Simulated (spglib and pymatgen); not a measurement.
SrRuO₃ structure problem

```cif
data_O12Ru4Sr4
_chemical_formula_sum 'Sr4 Ru4 O12'
_space_group_name_H-M_alt 'I4/mcm'
_space_group_IT_number 140
_space_group_name_Hall '-I 4 2c'
_cell_length_a 5.51902
_cell_length_b 5.51902
_cell_length_c 7.99205
_cell_angle_alpha 90.000
_cell_angle_beta 90.000
_cell_angle_gamma 90.000
loop_
_atom_site_label
_atom_site_type_symbol
_atom_site_symmetry_multiplicity
_atom_site_Wyckoff_symbol
_atom_site_fract_x
_atom_site_fract_y
_atom_site_fract_z
_atom_site_occupancy
Sr1 Sr 4 b 0.00000 0.50000 0.25000 1
Ru1 Ru 4 c 0.00000 0.00000 0.00000 1
O1 O 8 h 0.29481 0.20519 0.00000 1
O2 O 4 a 0.00000 0.00000 0.25000 1
```

With the formal charges Sr +2, Ru +4, O -2, give the electrostatic site potentials and the Ewald energy per formula unit.

Ewald energy -180.33 eV per SrRuO3 (-17399 kJ/mol). Potentials: Sr (4b) -20.18 V, Ru (4c) -44.70 V, O (8h) 23.62 V, O (4a) 23.51 V (zero of potential: the cell average). This is the point-charge term alone, without repulsion, polarisation or covalency.

Structure: Materials Project mp-4525, relaxed with DFT. By spglib and pymatgen, symprec 0.01 Å.
